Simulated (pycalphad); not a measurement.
Source of the numbers: pycalphad with the COST 507 light-alloy database (1999); pressure 1 atm. No gas phase is included, though pure Mg and Zn would boil below 1450 K. The database dates from 1999; later assessments differ in places, in temperatures and in the compounds included. Not assessed as a whole: an extrapolation from subsystems, which can miss ternary compounds.

### Question
How does the equilibrium phase assembly of Mg-3.35Zn-11.68Cr (at.%) change on cooling from 1450 K to 350 K?

### Answer
```
T (K)          phases above        phases below
-------  ------------------  ------------------
892.6          bcc + liquid  bcc + hcp + liquid
614.2    bcc + hcp + liquid  bcc + hcp + MG7ZN3
595 ± 5  bcc + hcp + MG7ZN3    bcc + hcp + MGZN
```
Changes were sought between steps of 20 K, so a narrower field can be missed. At the top of the range, 1450 K, the alloy is not yet fully liquid: it holds liquid + bcc.

Database names, with the compositions (at.%) that they take in these runs: MG7ZN3: Mg 72 Zn 28; MGZN: Zn 52 Mg 48.
